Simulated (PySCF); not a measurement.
Isomers of C2H6N2O. All species are isolated molecules in the gas phase. One relaxed conformer stands for each flexible species; it need not be the lowest. Strings in code marks are SMILES.

The four lowest singlet excitations (Tamm–Dancoff). All values below come from r2SCAN-D4/def2-TZVP in PySCF. Excitations are Tamm–Dancoff values on a coarser integration grid. The basis has no diffuse functions, so Rydberg states are missing or too high.

```csv
state,energy (eV),wavelength (nm),oscillator strength
S1,6.82,182,0.004
S2,7.39,168,0.024
S3,7.80,159,0.008
S4,7.89,157,0.055
```

Say which member gives these states.
(A) `N/C=N\CO` (C–N–C–O torsion -52°, N–C–O–H torsion -61°)
(B) `N/C=N/CO` (C–N–C–O torsion 116°, N–C–O–H torsion 46°)
(C) `[H]/N=C(\N)OC`
(D) `NC/N=C/O`

C, `[H]/N=C(\N)OC`
